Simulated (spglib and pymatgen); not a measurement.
LaTlPd: one structure

A powder of LaTlPd is hexagonal.

Simulated powder pattern, Cu Kα, λ = 1.54184 Å (kinematic, ideal powder, no thermal factors, no anomalous dispersion; the 18 strongest lines at most, above 1 %, up to 2θ = 90°):

| 2θ (°) | I/Imax (%) |
|---|---|
| 22.21 | 6.4 |
| 22.27 | 7.9 |
| 31.66 | 100 |
| 34.22 | 59 |
| 34.26 | 71 |
| 38.97 | 36 |
| 41.21 | 34 |
| 45.45 | 22 |
| 47.27 | 7.9 |
| 52.81 | 7.3 |
| 52.85 | 9.6 |
| 58.01 | 7.4 |
| 58.10 | 26 |
| 61.38 | 18 |
| 62.90 | 35 |
| 75.27 | 8.6 |
| 76.73 | 6.8 |
| 80.86 | 12 |

Task: What lattice and cell parameters give these lines?

Result: Centring P, a = b = 8.006 Å, c = 3.991 Å, α = β = 90.00°, γ = 120.00°. Lines: 22.21° (1 1 -2 0), 22.27° (0001), 31.66° (1 1 -2 1), 34.22° (2 1 -3 0), 34.26° (2 0 -2 1), 38.97° (3 0 -3 0), 41.21° (2 1 -3 1), 45.45° (0002), 47.27° (3 1 -4 0), 52.81° (4 0 -4 0), 52.85° (3 1 -4 1), 58.01° (4 0 -4 1), 58.10° (2 1 -3 2), 61.38° (3 0 -3 2), 62.90° (3 2 -5 1), 75.27° (1 1 -2 3), 76.73° (2 0 -2 3), 80.86° (5 1 -6 1). The structure behind the pattern has space group P-62m (No. 189); the lines alone need not fix it.

Coordinates from mp-30754 of the Materials Project (computed, not measured). Analysis: spglib and pymatgen, 0.01 Å.
